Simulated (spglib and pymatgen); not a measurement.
An unreduced description of a crystal follows.

```xyz
7
Lattice="-3.8116 3.8116 0.0000 1.9058 -1.9058 -6.1538 -1.9058 -1.9058 6.1538" Properties=species:S:1:pos:R:3 pbc="T T T"
Ni    -0.5398    -2.7135     0.0857
O     -2.4456    -0.8077     4.1989
O     -2.4456     1.0981    -0.0740
O     -4.3513     1.0981     2.1994
O     -0.5398    -0.8077    -0.0740
Sm    -4.3513     1.0981     4.5093
Sr    -2.4456    -0.8077     1.7937
```

### Question
Determine the space group and list the independent atoms.

### Answer
Tetragonal, point group 4mm, Pearson symbol tI14; the primitive cell holds 7 atoms. Sites, in one of the equivalent choices of origin:

Space group I4mm (No. 107); a = b = 3.8116 Å, c = 12.3076 Å, α = β = γ = 90.00°

| atom | site | symmetry | x | y | z |
|---|---|---|---|---|---|
| Sr | 2a | 4mm | 0.0000 | 0.0000 | 0.6419 |
| Sm | 2a | 4mm | 0.0000 | 0.0000 | 0.3625 |
| Ni | 2a | 4mm | 0.0000 | 0.0000 | 0.0031 |
| O | 2a | 4mm | 0.0000 | 0.0000 | 0.8373 |
| O | 2a | 4mm | 0.0000 | 0.0000 | 0.1749 |
| O | 4b | 2mm. | 0.0000 | 0.5000 | 0.4901 |

Structure: Materials Project mp-1217760, relaxed with DFT. Analysis: spglib and pymatgen, 0.01 Å.
